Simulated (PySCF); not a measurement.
Gas-phase reaction: 2 CH3CF3 + H2 ⇌ C2F6 + 2 CH4

Computed with PySCF and rigid-rotor harmonic-oscillator thermochemistry at 1 bar. † marks an energy on the PBE0/def2-TZVP geometry and frequencies; other levels use their own. 6-31G* has spherical d functions here. All species are closed-shell singlets. B3LYP is the form with VWN-RPA correlation. The harmonic model lacks anharmonicity and excited electronic states, which grow with temperature; levels with a mode under 35 cm⁻¹ are left out. Internal rotation in CH3CF3, C2F6 is treated as a harmonic vibration of one conformer, which makes the entropy rough.

ΔH° and ΔS° at 298 K: B3LYP/6-31G* -4 kJ, 5 J/K; B3LYP/def2-TZVP† 8 kJ, 1 J/K; HF/6-31G* -6 kJ, 2 J/K; HF/def2-TZVP† 4 kJ, 1 J/K; PBE/def2-SVP 4 kJ, 4 J/K; PBE0/def2-QZVP† 10 kJ, 1 J/K.

Problem. With the heat capacities included, give log10 K (1 bar) at 600, 1000, 1200, 1400, 1800 K from B3LYP/6-31G*, B3LYP/def2-TZVP†, HF/6-31G*, HF/def2-TZVP†, PBE/def2-SVP, PBE0/def2-QZVP†.

Solution. 
```
T (K)  B3LYP/6-31G*  B3LYP/def2-TZVP†  HF/6-31G*  HF/def2-TZVP†  PBE/def2-SVP  PBE0/def2-QZVP†
-----  ------------  ----------------  ---------  -------------  ------------  ---------------
600             0.5              -0.7        0.6           -0.4          -0.2             -0.9
1000            0.1              -0.7        0.1           -0.5          -0.3             -0.8
1200            0.0              -0.7        0.0           -0.6          -0.4             -0.8
1400           -0.1              -0.7       -0.1           -0.6          -0.4             -0.8
1800           -0.2              -0.8       -0.3           -0.7          -0.5             -0.9
```
